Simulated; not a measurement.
## Bands, cutoff and cost in G0W0 for TeWSe (2H monolayer)

Aim: see how the G0W0 gap of TeWSe (2H monolayer) on PBEsol moves with empty bands and screening cutoff, and what each rung costs.

Calculated with an electronic-structure code; G0W0 on PBEsol, plane waves, PAW; PAW set soft_1.

## (1) Set-up

The cell holds 3 atoms: 1 W, 1 Se and 1 Te. Cell: a = 3.344 Å, b = 3.344 Å, c = 30.200 Å, α = 90.0°, β = 90.0°, γ = 120.0°. Vacuum lies along c.

The structure was relaxed with PBEsol-D3(BJ). The runs that relaxed it are not among those shown. Spin-orbit coupling is left out unless a step names it. The Coulomb interaction is cut off across the vacuum.

## (2) 143 empty bands, screening to 36 eV

Now the one-shot GW correction: screening in the RPA, then the self-energy of the levels asked for. This step takes PAW set soft_1 files.

input.yaml reads:

```yaml
crystal:
  lattice:
    - [3.3435786038, 0.0, 0.0]
    - [-1.6717893019, 2.8956240105, 0.0]
    - [0.0, 0.0, 30.2]
  atoms:
    - { symbol: W, position: [0.3333333333, 0.6666666667, 0.5041386363] }
    - { symbol: Se, position: [0.6666666667, 0.3333333333, 0.5581009064] }
    - { symbol: Te, position: [0.6666666667, 0.3333333333, 0.4418990936] }
  periodic: [true, true, false]
kpoints:
  mp_grid: { grid: [6, 6, 1] }
hamiltonian:
  xc: pbesol
  pseudopotentials: { kind: paw, paw: { folder: soft_1 }, xc_functional: pbe }
scf:
  occupations: { method: fixed }
gw:
  n_empty_bands: 143
  ecut_chi: 36
  qp_bands: [v2, c2]
  qp_kpoints: band_edges
  screening: { model: contour_deformation }
```

Command:

```console
$ dft run input.yaml --threads 4 --pin off --max-ram 17510MiB --backend cpu --events-out ev --progress --plain --runs-dir out
```

Numbers of over 12 decimals in the logs are rounded to 6 here.

Output:

```text
Engine: dft, aarch64-unknown-linux-gnu
Pseudopotentials: kind: paw
Pseudopotential: W, paw, valence charge 14, recommended cutoff 420 eV (normal), soft_1/W.paw
Pseudopotential: Se, paw, valence charge 16, recommended cutoff 420 eV (normal), soft_1/Se.paw
Pseudopotential: Te, paw, valence charge 16, recommended cutoff 420 eV (normal), soft_1/Te.paw
Functional definition: PBEsol
  exchange = pbesol_x
  correlation = pbesol_c
Crystal: 3 atoms, lattice volume = 292.389 Å³
Basis set: ecut = 420 eV, 5789 PW (Γ)
Bands: 28, of which v1, the nominal top of the filled ones, is band 23 counted from 1 (22 counted from 0)
Symmetry: 6 space group operations
Space group: P3m1 (ITA 156), of the structure as read, at distance tolerance 6.6e-5 Å
k-points: 7 of 36 (time reversal used)
Non-local potential: W, projectors of the file, l = 0: 3, l = 1: 2, l = 2: 2, l = 3: 1
Non-local potential: Se, projectors of the file, l = 0: 2, l = 1: 2, l = 2: 3, l = 3: 1
Non-local potential: Te, projectors of the file, l = 0: 2, l = 1: 2, l = 2: 2, l = 3: 1
PAW form: soft (Blöchl's): semilocal exchange-correlation on the pseudo side does not see the compensation charge
PAW frozen core: W, regenerated for the run's functional, and the local potential with it (the file was generated under x = pbe(κ = 0.804, μ = 0.219515), c = pbe(β = 0.066725))
PAW frozen core: Se, regenerated for the run's functional, and the local potential with it (the file was generated under x = pbe(κ = 0.804, μ = 0.219515), c = pbe(β = 0.066725))
PAW frozen core: Te, regenerated for the run's functional, and the local potential with it (the file was generated under x = pbe(κ = 0.804, μ = 0.219515), c = pbe(β = 0.066725))
PAW one-centre angular grid: W, 590 points (default); XC on 64 Gauss nodes
PAW one-centre angular grid: Se, 590 points (default); XC on 64 Gauss nodes
PAW one-centre angular grid: Te, 590 points (default); XC on 64 Gauss nodes
Initial density: superposition of atomic densities (neutral atoms: chi_scale 0, normalization atom)
Initial wavefunctions: pseudopotential atomic-orbital guess
Functional: x = pbesol(κ = 0.804, μ = 0.123457), c = pbesol(β = 0.046)
SCF iter   1: F=—  HF=-22584.748687 eV  |F-HF|=—  |Δ(HF+E_count)|=         —  Δρ=1.52e-2  dr2=2.79e0  ethr=3.10e-3  ⟨swp⟩=7.1  Hψ=966  notcnv=0  defer=20
preconditioner: auto → Resta (q_TF=auto, 2.005 Å⁻¹)  ε∞=2.2  [insulator: Δε(μ)=1.435 eV  Ē_g=8.556 eV  n_scr=18 (ndim 8)  ℏωp=9.2 eV  f_vac=0.747  ε∞_Penn≈2.2  vacuum switching on, ρ_ref=5.3e-3 e/Å³]
SCF iter   2: F=—  HF=-22584.738005 eV  |F-HF|=—  |Δ(HF+E_count)|=   1.07e-2  Δρ=1.48e-2  dr2=4.94e0  ethr=3.10e-3  ⟨swp⟩=5.9  Hψ=507  notcnv=0  defer=17
SCF iter   3: F=—  HF=-22584.322332 eV  |F-HF|=—  |Δ(HF+E_count)|=   4.16e-1  Δρ=7.04e-3  dr2=4.84e-1  ethr=3.10e-3  ⟨swp⟩=4.4  Hψ=384  notcnv=0  defer=20
SCF iter   4: F=—  HF=-22584.279313 eV  |F-HF|=—  |Δ(HF+E_count)|=   4.30e-2  Δρ=3.63e-3  dr2=1.30e-1  ethr=1.05e-3  ⟨swp⟩=3.4  Hψ=323  notcnv=0  defer=21
SCF iter   5: F=—  HF=-22584.263407 eV  |F-HF|=—  |Δ(HF+E_count)|=   1.59e-2  Δρ=1.41e-3  dr2=4.55e-3  ethr=2.83e-4  ⟨swp⟩=3.3  Hψ=298  notcnv=0  defer=21
SCF iter   6: F=—  HF=-22584.263687 eV  |F-HF|=—  |Δ(HF+E_count)|=   2.80e-4  Δρ=4.62e-4  dr2=1.10e-3  ethr=9.88e-6  ⟨swp⟩=4.3  Hψ=460  notcnv=0  defer=21
SCF iter   7: F=—  HF=-22584.263714 eV  |F-HF|=—  |Δ(HF+E_count)|=   2.72e-5  Δρ=1.36e-4  dr2=5.39e-5  ethr=2.39e-6  ⟨swp⟩=3.0  Hψ=292  notcnv=0  defer=21
SCF iter   8: F=—  HF=-22584.263741 eV  |F-HF|=—  |Δ(HF+E_count)|=   2.65e-5  Δρ=4.04e-5  dr2=6.20e-6  ethr=1.17e-7  ⟨swp⟩=3.7  Hψ=405  notcnv=0  defer=21
SCF iter   9: F=—  HF=-22584.263747 eV  |F-HF|=—  |Δ(HF+E_count)|=   5.73e-6  Δρ=1.13e-5  dr2=5.58e-7  ethr=1.35e-8  ⟨swp⟩=3.6  Hψ=361  notcnv=0  defer=21
SCF iter  10: F=-22584.263747 eV  HF=-22584.263747 eV  |F-HF|=2.40e-8  |Δ(HF+E_count)|=   1.93e-7  Δρ=3.12e-6  dr2=3.61e-8  ethr=2.17e-10  ⟨swp⟩=18.9  Hψ=1322  notcnv=0
SCF 1 converged in 10 iterations: F = -22584.263747 eV  dr2 = 3.61e-8
  greatest PAW one-centre occupation: 1.000 electrons in one spin orbital (limit 2), on the Se atom at site 1 (counted from 0), in its partial waves of l = 2
NSCF: frozen V_eff on 7 k-points
G₀W₀ screening: q 1/7
[... further progress lines ...]
SCF converged after 10 iterations
Free energy (F): -22584.263747 eV
Harris-Foulkes:  -22584.263747 eV  (|F-HF|=2.40e-8)
Internal energy: -22584.263747 eV  (E = F + TS)
E sigma→0 (E₀):  -22584.263747 eV
Fermi energy:    -4.966955 eV
--- Per-component energies (eV) ---
  E_band       = -1532.246830
  E_kinetic    = 708.875010
  E_local      = -118728.759028  (includes V_loc(G=0)·N_el)
  E_nonlocal   = -305.758791
  E_hartree    = 58984.989385
  E_xc         = -473.090834
  E_vxc        = -424.855979  (∫ρ·V_xc dr)
  E_paw        = -15132.308938  (= ΣΔE_a)
  E_vpaw       = -751.720406  (= ΣTr[D̂ρ^β])
  E_aug_tail   = -0.000134  (compensation charges beyond the density's cutoff)
  E_ewald      = 52360.184462
  E_core_change = 1.605121  (= ΣΔE_core)
  E_smearing   = -0.000000  (= −TS)
  E_closure    = 0.000000  (closes the sum)
  Σ components = -22584.263747   (vs F -22584.263747, Δ=0.00e0)
--- Band table (eV; the first three rows and the last of 7) ---
  k-point 0: bands = [... 19 lower, -7.0703, -5.6609, -5.6609, -5.3386, -1.8642 (-1.8642°), -1.8642 (-1.8642°), -0.9887, -0.9638, ... 1 higher]
  k-point 1: bands = [... 19 lower, -6.9125, -6.2132, -6.0028, -5.4350, -2.7631, -2.2619, -1.9998, -1.0228, ... 1 higher]
  k-point 2: bands = [... 19 lower, -7.3651, -6.9182, -6.1056, -5.6113, -3.1470, -2.5921, -1.6761, -0.6279, ... 1 higher]
  k-point 6: bands = [... 19 lower, -8.3840, -8.3475, -7.0847, -4.9670, -3.3256, -2.5786, -1.5015, -0.2059, ... 1 higher]
  ° read free of the cell's end (the report's vacuum.weakly_bound_levels)
--- G₀W₀: contour deformation, 6 samples at zero and on the imaginary axis and 2 off it, 36 q-points, 143 empty bands' worth ---
  eigenvalues of the whole cell's RPA ε∞ on this k-mesh (on a slab, of 1 + 4πα/V) = 1.1904, 4.6439, 4.6439; static W/v taken at q = 0 is 0.422634
  gw.qp_kpoints: band_edges: 7 of 7 stored k-points solved, in 1 pass; an edge of the gap read off the rows below is read off those points alone
    ik  band        ε_KS         Σx   Σc(E_QP)       V_xc       Z   E_QP_lin       E_QP  E_QP is
     0    22     -5.6609   -19.8478     1.3713   -18.8541  0.7371    -5.2866    -5.2833  root
     0    23     -5.3386   -17.6491     1.2268   -16.6016  0.7338    -5.1600    -5.1592  root
     0    24     -1.8642   -13.8120    -3.3899   -18.1676  0.7303    -0.8539    -0.8986  root
     0    25     -1.8642   -13.8120    -3.3899   -18.1676  0.7303    -0.8539    -0.8986  root
     1    22     -6.0028   -19.3911     1.5746   -18.1428  0.7307    -5.6793    -5.6765  root
     1    23     -5.4350   -18.2567     1.4165   -17.0513  0.7324    -5.2250    -5.2239  root
     1    24     -2.7631   -12.3491    -3.2099   -16.4112  0.7434    -1.8819    -1.9109  root
     1    25     -2.2619   -13.3222    -3.4895   -17.7890  0.7443    -1.2451    -1.2847  root
     2    22     -6.1056   -18.0773     1.6486   -16.6193  0.7206    -5.9162    -5.9149  root
     2    23     -5.6113   -18.3812     1.6134   -17.0079  0.7421    -5.3727    -5.3712  root
     2    24     -3.1470   -13.0775    -3.3525   -17.3004  0.7384    -2.2478    -2.2767  root
     2    25     -2.5921   -14.9374    -3.4688   -19.3925  0.7270    -1.5616    -1.6058  root
     3    22     -5.9108   -17.3987     1.6581   -15.8442  0.7325    -5.8075    -5.8072  root
     3    23     -5.3390   -17.4668     1.6271   -16.0220  0.7520    -5.1574    -5.1566  root
     3    24     -2.5860   -12.6847    -3.6779   -17.2106  0.7304    -1.7040    -1.7380  root
     3    25     -2.5568   -16.3541    -3.8794   -21.2911  0.7160    -1.4443    -1.4993  root
     4    22     -6.2665   -17.6098     2.0091   -15.6547  0.7406    -6.2126    -6.2125  root
     4    23     -5.4098   -18.8090     1.4439   -17.6389  0.7331    -5.1377    -5.1359  root
     4    24     -3.4748   -12.8740    -3.0035   -16.7255  0.7454    -2.6025    -2.6269  root
     4    25     -2.5532   -14.1190    -3.6412   -18.7147  0.7280    -1.5565    -1.5986  root
     5    22     -6.8326   -18.0484     2.3526   -15.7190  0.7257    -6.8095    -6.8095  root
     5    23     -5.3088   -17.8039     1.1440   -16.9144  0.7357    -5.0558    -5.0543  root
     5    24     -3.0241   -13.8216    -3.3036   -18.0150  0.7349    -2.1030    -2.1343  root
     5    25     -2.3012   -15.5883    -4.0083   -20.6266  0.7137    -1.2154    -1.2713  root
     6    22     -7.0847   -18.7675     2.4707   -16.3603  0.7144    -7.0214    -7.0212  root
     6    23     -4.9670   -17.7823     0.7456   -17.3327  0.7355    -4.6727    -4.6709  root
     6    24     -3.3256   -15.2299    -3.3449   -19.5798  0.7313    -2.2814    -2.3206  root
     6    25     -2.5786   -12.7910    -3.4360   -17.1141  0.7416    -1.6608    -1.6914  root
```

It took 45 s on 4 threads of Arm Neoverse V1, shared host; peak memory 1.3 GiB; 2.8 min of CPU time.

Reading the cycles: dr2 is the Hartree energy of the density residual (eV), the measure of convergence; HF is the Harris–Foulkes estimate of the energy, which meets the free energy F at convergence.

Numbers from this step:

* bands summed: 166
* plane waves in the screening matrix: 155
* q-points in the mesh: 36
* G0W0 gap on the mesh: 2.044 eV
* k of the valence top: 0.3333, 0.3333, 0
* k of the conduction bottom: 0.1667, 0.1667, 0
* starting gap on the mesh: 1.492 eV
* Z at the valence top: 0.7355
* Z at the conduction bottom: 0.7454
* least direct G0W0 gap on the computed points: 2.350 eV

The gap on the mesh goes from 1.49 eV to 2.04 eV, a correction of +0.55 eV. Between the two edge states, bare exchange in place of the xc potential would open the gap by 4.30 eV, and correlation takes back 3.75 eV.

## (3) 347 empty bands, screening to 65 eV

Bands and screening cutoff are moved together, since each hides the error of the other.

input.yaml, as its differences from that of step 2:

```diff
@@ -17,5 +17,6 @@
   occupations: { method: fixed }
+  convergence: { dr2_threshold: 1.0e-10 }
 gw:
-  n_empty_bands: 143
-  ecut_chi: 36
+  n_empty_bands: 347
+  ecut_chi: 65.0
   qp_bands: [v2, c2]
```

Output:

```text
[...]
Crystal: 3 atoms, lattice volume = 292.389 Å³
Basis set: ecut = 420 eV, 5789 PW (Γ)
Bands: 28, of which v1, the nominal top of the filled ones, is band 23 counted from 1 (22 counted from 0)
[... 1 set-up line left out ...]
[...]
k-points: 7 of 36 (time reversal used)
[...]
SCF iter   1: F=—  HF=-22584.748687 eV  |F-HF|=—  |Δ(HF+E_count)|=         —  Δρ=1.52e-2  dr2=2.79e0  ethr=3.10e-3  ⟨swp⟩=7.1  Hψ=966  notcnv=0  defer=20
[...]
SCF iter  14: F=-22584.263747 eV  HF=-22584.263747 eV  |F-HF|=4.00e-11  |Δ(HF+E_count)|=  3.27e-11  Δρ=9.30e-8  dr2=7.36e-11  ethr=1.00e-12  ⟨swp⟩=18.3  Hψ=1250  notcnv=0
SCF 1 converged in 14 iterations: F = -22584.263747 eV  dr2 = 7.36e-11
[...]
NSCF: frozen V_eff on 7 k-points
G₀W₀ screening: q 1/7
[... further progress lines ...]
SCF converged after 14 iterations
Free energy (F): -22584.263747 eV
[...]
Internal energy: -22584.263747 eV  (E = F + TS)
E sigma→0 (E₀):  -22584.263747 eV
Fermi energy:    -4.966687 eV
[...]
--- Band table (eV; the first three rows and the last of 7) ---
  k-point 0: bands = [... 19 lower, -7.0701, -5.6606, -5.6606, -5.3383, -1.8640 (-1.8639°), -1.8640 (-1.8639°), -0.9885, -0.9636, ... 1 higher]
  k-point 1: bands = [... 19 lower, -6.9122, -6.2129, -6.0025, -5.4347, -2.7629, -2.2616, -1.9995, -1.0225, ... 1 higher]
  k-point 2: bands = [... 19 lower, -7.3648, -6.9180, -6.1053, -5.6111, -3.1467, -2.5919, -1.6758, -0.6276, ... 1 higher]
  k-point 6: bands = [... 19 lower, -8.3837, -8.3473, -7.0844, -4.9667, -3.3253, -2.5783, -1.5012, -0.2056, ... 1 higher]
  ° read free of the cell's end (the report's vacuum.weakly_bound_levels)
[...]
0    22     -5.6606   -19.8478     1.0357   -18.8541  0.7299    -5.6186    -5.6186  root
     0    23     -5.3383   -17.6491     0.9468   -16.6016  0.7271    -5.4391    -5.4388  root
     0    24     -1.8640   -13.8120    -3.7094   -18.1676  0.7221    -1.2004    -1.2177  root
     0    25     -1.8640   -13.8120    -3.7094   -18.1676  0.7221    -1.2004    -1.2177  root
     1    22     -6.0025   -19.3911     1.2493   -18.1427  0.7236    -6.0016    -6.0016  root
     1    23     -5.4347   -18.2567     1.1222   -17.0513  0.7255    -5.5181    -5.5180  root
     1    24     -2.7629   -12.3492    -3.4978   -16.4113  0.7370    -2.1872    -2.1985  root
     1    25     -2.2616   -13.3223    -3.7828   -17.7891  0.7382    -1.5601    -1.5777  root
[...]
6    22     -7.0844   -18.7675     2.1800   -16.3603  0.7073    -7.3134    -7.3117  root
     6    23     -4.9667   -17.7822     0.4450   -17.3326  0.7289    -4.9712    -4.9712  root
     6    24     -3.3253   -15.2298    -3.6684   -19.5798  0.7229    -2.6291    -2.6438  root
     6    25     -2.5783   -12.7910    -3.7058   -17.1142  0.7357    -1.9479    -1.9609  root
```

Elapsed: 3.4 min, on 4 threads; peak memory 3.1 GiB; 13 min of CPU time.

This step gave:

- bands summed: 370
- plane waves in the screening matrix: 339
- q-points in the mesh: 36
- G0W0 gap on the mesh: 2.064 eV
- k of the valence top: 0.3333, 0.3333, 0
- k of the conduction bottom: 0.1667, 0.1667, 0
- starting gap on the mesh: 1.492 eV
- Z at the valence top: 0.7289
- Z at the conduction bottom: 0.7391
- least direct G0W0 gap on the computed points: 2.327 eV

Against the run with 6×6×1 mesh, 143 empty bands, screening to 36 eV, PAW set soft_1 files, the gap moves by +0.02 eV.

## (4) Side by side

Times are wall times on 4 threads of Arm Neoverse V1, shared host, good to a factor of about two.

```
 mesh           files            frequency  bands summed  cutoff (eV)  start (eV)  G0W0 (eV)     time  host memory (GiB)
6×6×1  PAW set soft_1  contour deformation           166           36       1.492      2.044     45 s                1.3
6×6×1  PAW set soft_1  contour deformation           370           65       1.492      2.064  3.4 min                3.1
```

The parts of the quasiparticle energy at the two band edges (eV; QP = start + Σx + Σc − Vxc):

```
      run               edge  start      Σx     Σc     Vxc     Z     QP
166 bands        valence top  -4.97  -17.78   0.75  -17.33  0.74  -4.67
166 bands  conduction bottom  -3.47  -12.87  -3.00  -16.73  0.75  -2.63
370 bands        valence top  -4.97  -17.78   0.45  -17.33  0.73  -4.97
370 bands  conduction bottom  -3.47  -12.87  -3.28  -16.73  0.74  -2.91
```

## (5) Results

| Property | Result |
| --- | --- |
| 166 bands, 36 eV | 2.044 eV |
| 370 bands, 65 eV | 2.064 eV |
| estimated limit in bands and cutoff | 2.08 eV |
| mesh and start | 6×6×1, PBEsol |

In words: A line in one over the bands through the two rungs gives 2.08 eV, +0.02 eV from the top rung; with two points alone it is an unchecked estimate. The rungs stand 0.04 eV (166 bands) and 0.02 eV (370 bands) from it. From 166 to 370 bands the gap moves by +0.02 eV while the time grows 4.5-fold. Σc changes by −0.30 eV at the valence top and −0.28 eV at the conduction bottom, so the levels themselves move more than the gap between them. The mesh in the plane is coarse for a sheet; gap and any exciton binding can still move on denser ones. The many-body steps are scalar-relativistic: spin-orbit coupling is not in them.

[Paths, hosts, dates, memory and timing lines, banners, echoed tables and standing remarks are left out of the program output.]

[Logs are printed without paths, hosts, clocks, repeated set-up lines and the standing remarks that a program may print on its own settings, such as how far it seeks lower states.]

[Runs of the session that timed out or met a known fault of the program may be left out.]

[Cells called generated may have been cut or substituted from an entry of the Crystallography Open Database or the Materials Project.]

[Hosts, paths, dates, database ids (printed as entryN), source tags and the programs' standing remarks are cut or masked in the printed files.]
